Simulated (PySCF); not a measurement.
Gas-phase reaction: Ge2H6 + 2 HF ⇌ 2 GeH4 + 2 F

Energies from PySCF, thermal terms from the rigid-rotor harmonic-oscillator model, ideal gas at 1 bar. † marks an energy on the PBE0/def2-TZVP geometry and frequencies; other levels use their own. CCSD(T) freezes the core. 6-31G* has spherical d functions here. Open shells (unrestricted): F (multiplicity 2); the rest are closed-shell singlets. Spin-orbit splitting is ignored; it lowers the true energy and changes the entropy of F. B3LYP is the form with VWN-RPA correlation. Ge: all electrons, no relativistic terms. CCSD(T) isn't extrapolated to the basis-set limit.

B3LYP/6-31G* gives ΔH°(298 K) = 603 kJ.

Problem. What do CCSD(T)/def2-TZVPP†, PBE/def2-SVP, HF/6-31G* give?

Solution. CCSD(T)/def2-TZVPP†: 693 kJ; PBE/def2-SVP: 695 kJ; HF/6-31G*: 359 kJ. For scale, ΔH°(298 K) is 603 kJ at this level, 690 kJ at ωB97M-V/def2-TZVP†, and runs from 359 to 860 kJ over the 19 levels computed († marks an energy on the PBE0/def2-TZVP geometry).
